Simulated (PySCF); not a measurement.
Gas-phase reaction: 3 SiH2(NH2)2 ⇌ 5 NH2 + Si2H5 + H2SiNH

Energies from PySCF, thermal terms from the rigid-rotor harmonic-oscillator model, ideal gas at 1 bar. † marks an energy on the PBE0/def2-TZVP geometry and frequencies; other levels use their own. CCSD(T) freezes the core. 6-31G* has spherical d functions here. Open shells (unrestricted): NH2 (multiplicity 2), Si2H5 (multiplicity 2); the rest are closed-shell singlets. B3LYP is the form with VWN-RPA correlation. SiH2(NH2)2, Si2H5, H2SiNH: computed as isolated molecules; such fragments, hydroxides, amides, oligomers or adducts are transient or little studied in the gas. CCSD(T) isn't extrapolated to the basis-set limit.

CCSD(T)/def2-TZVPP† gives ΔH°(298 K) = 1719 kJ.

Problem. What do B3LYP/6-31G*, BLYP/def2-TZVP†, HF/6-31G* give?

Solution. B3LYP/6-31G*: 1617 kJ; BLYP/def2-TZVP†: 1619 kJ; HF/6-31G*: 1282 kJ. For scale, ΔH°(298 K) is 1719 kJ at this level, 1792 kJ at ωB97M-V/def2-TZVP†, and runs from 1282 to 2089 kJ over the 20 levels computed.
